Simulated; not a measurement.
Planning a run of the program on Diamond (Fd-3m, 2 atoms a cell). The input:

```yaml
crystal:
  lattice:
    - [0.0, 1.78337, 1.78337]
    - [1.78337, 0.0, 1.78337]
    - [1.78337, 1.78337, 0.0]
  atoms:
    - { symbol: C, position: [0.0, 0.0, 0.0] }
    - { symbol: C, position: [0.25, 0.25, 0.25] }
kpoints:
  mp_grid: { grid: [16, 16, 16] }
hamiltonian:
  xc: pbe
  pseudopotentials: { kind: paw, paw: { folder: soft_1 } }
scf:
  occupations: { method: fixed }
gw:
  n_empty_bands: 12
  ecut_chi: 110
  qp_bands: [v1, c1]
  qp_kpoints: []
  bse:
    transition_bands: [v3, c2]
    qp_source: scissors
    spin: singlet
    broadening: 0.05
    e_max: 10
    de: 0.1
    n_excitons: 8
    scissors: 1.817
```

```sh
dft run input.yaml --threads 4 --pin off --max-ram 138240MiB --backend cuda --events-out ev --progress --plain --runs-dir out --devices 1 --max-vram 26GiB
```

Question: Estimate wall time and host memory on 1 × NVIDIA H100 80GB HBM3 (shared by 3 runs) with 4 threads of AMD EPYC 7R13 (Zen 3), shared host.

It took 2.2 min; on shared hardware allow 66 s to 4.4 min. Peak host memory was 1.5 GiB. The sizes that set the cost: 229 plane waves a state, 145 irreducible k points, 16 bands summed, 27 plane waves in the screening, 24723 rows in the electron-hole matrix and 5 SCF cycles.

The kernel grows as the square of the matrix size, and full diagonalisation as its cube.

[Paths, hosts, dates, memory and timing lines, banners, echoed tables and standing remarks are left out of the program output.]

[Logs are printed without paths, hosts, clocks, repeated set-up lines and the standing remarks that a program may print on its own settings, such as how far it seeks lower states.]

[Runs of the session that timed out or met a known fault of the program may be left out.]

[Cells called generated may have been cut or substituted from an entry of the Crystallography Open Database or the Materials Project.]

[Hosts, paths, dates, database ids (printed as entryN), source tags and the programs' standing remarks are cut or masked in the printed files.]
